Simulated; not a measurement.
Input for the program: R-CCSD(T)/cc-pV(T+d)Z on AlF (SMILES [F][Al]), 2S+1 = 1, a spin state set in the input, which need not be the lowest. Files ending in .json are basis or fitting sets from the Basis Set Exchange.

Input for the program:
```yaml
crystal:
  periodic: [false, false, false]
  atoms:
    - {symbol: F, position_ang: [-0.00000000, -0.00000000, -0.98777029]}
    - {symbol: Al, position_ang: [0.00000000, 0.00000000, 0.68384097]}
basis:
  gaussian:
    orbitals: cc-pV_T+d_Z.json
magnetization: {spin_polarized: false}
correlation: {method: ccsd_t, electrons: outside_noble_gas}
scf: {omitted_lower_state_checks: [cluster_reference]}
```

The head of its log:

```
WARN dft: RAYON_NUM_THREADS=2 ignored (pool sized by the plan → 2); use --threads N
Functional definition: HF
these checks for a lower state are left out or cut short: cluster_reference
integrals: 0.04 GiB planned
429 factors; integrals over basis functions are off by at most 1.1e-3 eV
mean field: 0.09 GiB planned
mean field evaluation 1: about -9290.0341 eV, gradient 3.2e1 eV
mean field evaluation 2: about -9290.0384 eV, gradient 3.2e1 eV
mean field evaluation 4: about -9291.9226 eV, gradient 1.7e0 eV
mean field evaluation 8: about -9291.9366 eV, gradient 7.4e-2 eV
mean field -9291.93658818 eV, -341.4723713149 hartree, gradient 2.2e-6 eV, S^2 0.000000; 0 other end points of the search recorded, 0 dependent functions left out
6 core orbitals not correlated
reference -9291.93658818 eV, -341.4723713149 hartree; 5, 5 occupied and 58, 58 virtual orbitals, 429 factors
```

Task: Predict the final total energy.

Result: -341.8015 hartree (reference determinant -341.4724, T1 diagnostic 0.015).
